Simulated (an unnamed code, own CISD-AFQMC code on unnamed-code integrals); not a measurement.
CH, SMILES `[CH+]` (excited triplet) (charge 1, multiplicity 3). This triplet is an excited state, 1.21 eV above the relaxed singlet at the level composite: frozen-core CCSD(T) with HF/cc-pV5Z and the correlation energy extrapolated as X^-3 from cc-pVQZ and cc-pV5Z, plus full CI minus CCSD(T) in cc-pVDZ // B3LYP-D3(BJ)/def2-TZVP (unnamed code).

Z-matrix (Å, degrees):
```
C
H 1 1.1425
```
Charge +1, spin multiplicity 3.

Frozen-core energies in cc-pVTZ from the unnamed code at a geometry from B3LYP-D3(BJ)/def2-TZVP; the HF reference has <S^2> = 2.00 and the T1 diagnostic is 0.019.

| level | energy (Ha) |
|---|---|
| HF | -37.90267 |
| MP2 | -37.96217 |
| CCSD | -37.97873 |
| CCSD(T) | -37.98025 |

Q: Estimate the energies of CCSDT, phaseless AFQMC, CISD trial (own CISD-AFQMC code on the unnamed code integrals; ±0.04 mHa) and CCSDT(Q), and give each level's difference from CCSDT(Q).

A: 
```tsv
level	energy (Ha)	difference from CCSDT(Q) (mHa)
MP2	-37.96217	18.51
CCSD	-37.97873	1.95
CCSD(T)	-37.98025	0.43
CCSDT	-37.98066	0.02
phaseless AFQMC, CISD trial (own CISD-AFQMC code on the unnamed code integrals; ±0.04 mHa)	-37.98057	0.11
CCSDT(Q)	-37.98068	0.00
```
